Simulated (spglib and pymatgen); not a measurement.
Given:

```
CELL_PARAMETERS angstrom
      5.56054     0.00000     0.00000
      0.00000    16.84668     0.00000
     -1.65116     0.00000     5.32127
ATOMIC_POSITIONS crystal
  K  0.12220 0.75000 0.86480
  K  0.87780 0.25000 0.13520
  Sb 0.38570 0.57710 0.61460
  Sb 0.61430 0.42290 0.38540
  Sb 0.61430 0.07710 0.38540
  Sb 0.38570 0.92290 0.61460
  Sb 0.00000 0.50000 0.00000
  Sb 0.00000 0.00000 0.00000
  Sb 0.23250 0.36180 0.76870
  Sb 0.76750 0.63820 0.23130
  Sb 0.76750 0.86180 0.23130
  Sb 0.23250 0.13820 0.76870
  O  0.81700 0.75000 0.18860
  O  0.18300 0.25000 0.81140
  O  0.44750 0.35040 0.55470
  O  0.55250 0.64960 0.44530
  O  0.55250 0.85040 0.44530
  O  0.44750 0.14960 0.55470
  O  0.98530 0.61290 0.01600
  O  0.01470 0.38710 0.98400
  O  0.01470 0.11290 0.98400
  O  0.98530 0.88710 0.01600
  O  0.69030 0.50020 0.68900
  O  0.30970 0.49980 0.31100
  O  0.30970 0.00020 0.31100
  O  0.69030 0.99980 0.68900
  O  0.06780 0.63150 0.52360
  O  0.93220 0.36850 0.47640
  O  0.93220 0.13150 0.47640
  O  0.06780 0.86850 0.52360
  O  0.52330 0.36680 0.07060
  O  0.47670 0.63320 0.92940
  O  0.47670 0.86680 0.92940
  O  0.52330 0.13320 0.07060
  O  0.77220 0.51010 0.22350
  O  0.22780 0.48990 0.77650
  O  0.22780 0.01010 0.77650
  O  0.77220 0.98990 0.22350
```

**Question.** Find the space group, the conventional cell and the occupied Wyckoff positions.

**Answer.** Monoclinic, point group 2/m, Pearson symbol mP38; the primitive cell holds 38 atoms. Sites, in one of the equivalent choices of origin:

Space group P2₁/m (No. 11); a = 5.5605 Å, b = 16.8467 Å, c = 5.5716 Å, α = γ = 90.00°, β = 107.24°

```csv
atom,site,symmetry,x,y,z
K,2e,m,0.8778,0.2500,0.1352
Sb,4f,1,0.6143,0.0771,0.3854
Sb,2a,-1,0.0000,0.0000,0.0000
Sb,4f,1,0.2325,0.1382,0.7687
O,2e,m,0.1830,0.2500,0.8114
O,4f,1,0.4475,0.1496,0.5547
O,4f,1,0.0147,0.1129,0.9840
O,4f,1,0.3097,0.0002,0.3110
O,4f,1,0.0678,0.6315,0.5236
O,4f,1,0.5233,0.1332,0.0706
O,4f,1,0.2278,0.0101,0.7765
```

Coordinates from mp-1223385 of the Materials Project (computed, not measured). By spglib and pymatgen, symprec 0.01 Å.
